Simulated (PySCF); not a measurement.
Gas-phase reaction: 3 C₂HF₅ → F₂ + CH₂CHF + 2 C₂F₆

Energies from PySCF, thermal terms from the rigid-rotor harmonic-oscillator model, ideal gas at 1 bar. † marks an energy on the PBE0/def2-TZVP geometry and frequencies; other levels use their own. MP2 and CCSD(T) freeze the core. 6-31G* has spherical d functions here. All species are closed-shell singlets. B3LYP is the form with VWN-RPA correlation. MP2 isn't extrapolated to the basis-set limit; its ΔH°(298 K) is 531.7 kJ in def2-SVP and 536.8 kJ in def2-TZVPP. CCSD(T) isn't extrapolated to the basis-set limit. The harmonic model lacks anharmonicity and excited electronic states, which grow with temperature; levels with a mode under 35 cm⁻¹ are left out. Internal rotation in C₂HF₅, C₂F₆ is treated as a harmonic vibration of one conformer, which makes the entropy rough.

```tsv
level	ΔE electronic, kJ	ΔH°(298 K), kJ	ΔS°(298 K), J/K	ΔG°(2500 K), kJ
B3LYP/6-31G*	515	499	119	204
BLYP/def2-TZVP†	480	464	118	174
CCSD(T)/def2-SVP†	523	508	118	217
HF/6-31G*	582	563	120	264
MP2/def2-SVP†	547	532	118	241
ωB97M-V/def2-TZVP†	534	518	118	228
```
ΔH° is lowest at BLYP/def2-TZVP† and highest at HF/6-31G*. No reference value is set beside these.
